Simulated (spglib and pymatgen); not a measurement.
## Rb2CoS2 in Ibam

Space group Ibam (No. 72); a = 7.0578 Å, b = 13.2497 Å, c = 6.0937 Å, α = β = γ = 90.00°

```
atom  site  symmetry       x       y       z
----  ----  --------  ------  ------  ------
Rb      8j       ..m  0.1654  0.1470  0.0000
Co      4b       222  0.0000  0.5000  0.2500
S       8j       ..m  0.1724  0.4051  0.0000
```

All Co atoms are moved by 0.15 Å along [110], the rest is kept.

Task: Give the symmetry of the changed crystal and its independent sites.

Result: Monoclinic, point group m (order 2, from 8), Pearson symbol mS20. (No energy is implied.) Sites in one of the equivalent settings:

Space group Cm (No. 8); a = 15.0122 Å, b = 6.0937 Å, c = 7.0578 Å, α = γ = 90.00°, β = 118.04°

```csv
atom,site,symmetry,x,y,z
Rb,2a,m,0.3530,0.0000,0.6877
Rb,2a,m,0.1470,0.5000,0.3123
Rb,2a,m,0.1470,0.0000,0.9816
Rb,2a,m,0.3530,0.5000,0.0184
Co,4b,1,0.4900,0.2500,0.5000
S,2a,m,0.4051,0.0000,0.2327
S,2a,m,0.0949,0.5000,0.7673
S,2a,m,0.0949,0.0000,0.4226
S,2a,m,0.4051,0.5000,0.5774
```

Structure: Materials Project mp-8766, relaxed with DFT. By spglib and pymatgen, symprec 0.01 Å.
